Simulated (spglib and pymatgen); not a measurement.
Space group P-62m (No. 189); a = b = 7.4126 Å, c = 3.7516 Å, α = β = 90.00°, γ = 120.00°

| atom | site | symmetry | x | y | z |
|---|---|---|---|---|---|
| Dy | 3g | m2m | 0.4122 | 0.4122 | 0.5000 |
| In | 3f | m2m | 0.0000 | 0.2536 | 0.0000 |
| Ni | 2c | -6.. | 0.3333 | 0.6667 | 0.0000 |
| Ni | 1b | -62m | 0.0000 | 0.0000 | 0.5000 |

Problem. Decompose the zone-centre vibrations into irreducible representations and say which are IR or Raman active.

Solution. Point group -6m2, 9 atoms in the primitive cell, 27 modes. Γ = 2A1' + 2A2' + 7E' + A1'' + 4A2'' + 2E''. Acoustic: E' + A2''. IR active: 6E' + 3A2''. Raman active: 2A1' + 6E' + 2E''. Silent: 2A2' + A1''. (Labels as in phonopy's character tables, standard setting.)

Coordinates from mp-569086 of the Materials Project (computed, not measured). (spglib and pymatgen; tolerance 0.01 Å.)
